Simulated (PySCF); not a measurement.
Gas-phase reaction: Sn(OH)2 + 3 SnH2F2 ⇌ Sn2O2 + 2 SnH4 + 3 F2

Computed with PySCF (xtb for GFN2) and rigid-rotor harmonic-oscillator thermochemistry at 1 bar. † marks an energy on the PBE0/def2-TZVP geometry and frequencies; other levels use their own. MP2 and CCSD(T) freeze the core. All species are closed-shell singlets. Sn: scalar-relativistic def2 core potential, no spin-orbit coupling. Sn(OH)2, SnH2F2, Sn2O2: computed as isolated molecules; such fragments, hydroxides, amides, oligomers or adducts are transient or little studied in the gas. MP2 isn't extrapolated to the basis-set limit; its ΔH°(298 K) is 1881.5 kJ in def2-SVP and 1919.3 kJ in def2-TZVPP. CCSD(T) isn't extrapolated to the basis-set limit; its ΔH°(298 K) is 1768.3 kJ in def2-SVP and 1838.6 kJ in def2-TZVPP. The harmonic model lacks anharmonicity and excited electronic states, which grow with temperature; levels with a mode under 35 cm⁻¹ are left out. Internal rotation in Sn(OH)2 is treated as a harmonic vibration of one conformer, which makes the entropy rough.

| level | ΔE electronic, kJ | ΔH°(298 K), kJ | ΔS°(298 K), J/K | ΔG°(800 K), kJ |
|---|---|---|---|---|
| BLYP/def2-TZVP† | 1792 | 1765 | 205 | 1606 |
| CCSD(T)/def2-SVP† | 1795 | 1768 | 205 | 1610 |
| GFN2-xTB | 1460 | 1452 | 168 | 1327 |
| HF/def2-TZVP† | 2062 | 2035 | 205 | 1877 |
| M06-2X/def2-TZVP† | 2023 | 1996 | 205 | 1838 |
| MP2/def2-SVP† | 1909 | 1882 | 205 | 1723 |
| MP2/def2-TZVPP† | 1946 | 1919 | 205 | 1761 |
| PBE/def2-SVP | 1700 | 1673 | 208 | 1512 |
| PBE0/def2-QZVP† | 1909 | 1882 | 205 | 1723 |
| PBE0/def2-SVP† | 1784 | 1756 | 205 | 1598 |
| PBE0/def2-TZVP | 1876 | 1849 | 205 | 1690 |
ΔH° is lowest at GFN2-xTB and highest at HF/def2-TZVP†. No reference value is set beside these.
